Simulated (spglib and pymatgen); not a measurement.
**YbGa₂ in P6₃/mmc**

Space group P6₃/mmc (No. 194); a = b = 4.461 Å, c = 7.181 Å, α = β = 90.00°, γ = 120.00°

```csv
atom,site,symmetry,x,y,z
Yb,2b,-6m2,0.0000,0.0000,0.2500
Ga,4f,3m.,0.6667,0.3333,0.0453
```

Question: How many optical modes are there at Γ, of which symmetry, and which show in IR and Raman spectra?

Answer: Point group 6/mmm, 6 atoms in the primitive cell, 18 modes. Γ = A1g + 2B1g + E1g + 2E2g + 2A2u + B2u + 2E1u + E2u. Acoustic: A2u + E1u. IR active: A2u + E1u. Raman active: A1g + E1g + 2E2g. Silent: 2B1g + B2u + E2u. (Labels as in phonopy's character tables, standard setting.)

Question: Which tensor components does the point group allow?

Answer: 
```
Item                                                                                    Value
------------------------  -------------------------------------------------------------------
Point group                                                                             6/mmm
Centre of inversion                                                                       yes
Chiral (Sohncke) group                                                                     no
Spontaneous polarisation                                                            forbidden
Dielectric tensor                                       2 independent; non-zero ε11, ε22, ε33
Piezoelectric tensor                                                                 all zero
Elastic tensor            5 independent; non-zero C11, C12, C13, C22, C23, C33, C44, C55, C66
```

(Cartesian frame: a along x, b in the xy plane; Voigt indices.)

Structure: Materials Project mp-2178, relaxed with DFT. (spglib and pymatgen; tolerance 0.01 Å.)
